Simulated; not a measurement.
Input and output of a self-consistent single point for SiRu (P2_13, 8 atoms in the cell) (unnamed code).

Method of the run: LDA (PW92), default PAW files made with PBE (plane waves; the unnamed code).

```xyz
8
Lattice="4.6987 0.0000 0.0000 0.0000 4.6987 0.0000 0.0000 0.0000 4.6987" Properties=species:S:1:pos:R:3 pbc="T T T"
Ru     0.6415     0.6415     0.6415
Ru     2.9908     1.7079     4.0573
Ru     4.0573     2.9908     1.7079
Ru     1.7079     4.0573     2.9908
Si     3.9582     3.9582     3.9582
Si     1.6088     3.0899     0.7405
Si     0.7405     1.6088     3.0899
Si     3.0899     0.7405     1.6088
```

Reference input (self-consistent single point, DFT, LDA (PW92), plane waves, default PAW files made with PBE): kpoints.mp_grid.grid = 5 5 5; kpoints.mp_grid.shift = 0.5 0.5 0.5; hamiltonian.xc = lda; hamiltonian.pseudopotentials = {kind: paw} (the program's default PAW files); scf.occupations.method = gaussian; scf.occupations.width = 0.0147 Ry. This run's input differs from it in these lines:

Input for the unnamed code:
```diff
@@ -21,3 +21,3 @@
 scf:
-  occupations: { method: gaussian, width: 0.0147 Ry }
+  occupations: { method: tetrahedron }
 output:
```

Log, with long lists cut:

```
SCF iter   1: F=—  HF=-25473.200212 eV  |F-HF|=—  |Δ(HF+E_count)|=         —  Δρ=1.10e-2  dr2=6.56e-2  ethr=1.77e-3  ⟨swp⟩=6.1  Hψ=2020  notcnv=0
all-band conjugate gradients solve this SCF's bands
preconditioner: auto → Resta (q_TF=auto, 2.613 Å⁻¹)
SCF iter   2: F=—  HF=-25473.186299 eV  |F-HF|=—  |Δ(HF+E_count)|=   1.39e-2  Δρ=5.19e-3  dr2=1.28e-2  ethr=8.20e-5  ⟨swp⟩=3.0  Hψ=977  notcnv=0  defer=41
   [... lines left out ...]
SCF iter   5: F=—  HF=-25473.182847 eV  |F-HF|=—  |Δ(HF+E_count)|=   3.74e-5  Δρ=4.74e-5  dr2=1.53e-6  ethr=1.09e-7  ⟨swp⟩=2.0  Hψ=820  notcnv=0  defer=41
SCF iter   6: F=-25473.182847 eV  HF=-25473.182847 eV  |F-HF|=1.55e-8  |Δ(HF+E_count)|=   2.96e-7  Δρ=8.19e-6  dr2=4.64e-8  ethr=1.25e-10  ⟨swp⟩=5.6  Hψ=2590  notcnv=0
the band table was not solved further: it holds the bands as the self-consistency loop left them (on a frozen-density pass, as that pass's own solve left …
SCF 1 converged in 6 iterations: F = -25473.182847 eV  dr2 = 4.64e-8
Stability not checked (fill_not_monotonic)
Free energy (F): -25473.182847 eV
Internal energy: -25473.182847 eV  (E = F + TS)
E sigma→0 (E₀):  -25473.182847 eV
Fermi energy:    17.993648 eV
--- Forces (eV/Å), atoms counted from 1 ---
  atom   1  Ru    -0.26913531    -0.26913531    -0.26913531
  atom   2  Ru    -0.26913531     0.26913531     0.26913531
  atom   3  Ru     0.26913531    -0.26913531     0.26913531
  atom   4  Ru     0.26913531     0.26913531    -0.26913531
  atom   5  Si    -0.28100293    -0.28100293    -0.28100293
   [... lines left out ...]
  atom   8  Si     0.28100293     0.28100293    -0.28100293
--- Stress (GPa, compression-positive) ---
       -8.002297       0.000000      -0.000000
        0.000000      -8.002297      -0.000000
       -0.000000       0.000000      -8.002297
  P = ⅓ Tr σ = -8.0023 GPa (-80.023 kbar)
  The stress holds the Pulay correction. Without it, at fixed plane waves, as pw.x and ABINIT print it: P = -8.0457 GPa
```

The run converged in 6 iterations. Against the reference run the free energy rises by 2.2 meV/atom, the pressure moves little (-7.91 to -8.00 GPa) and the largest force goes from 0.453 to 0.487 eV/Å.

The starting cell was generated: these elements placed on a structure prototype, without a prior relaxation; it need not be a known phase or ordering of this composition. Spin polarisation is off. With a pressure of about -8 GPa the cell is away from its equilibrium volume at this level. The unnamed code's pressure includes its estimate of the finite-basis (Pulay) stress.
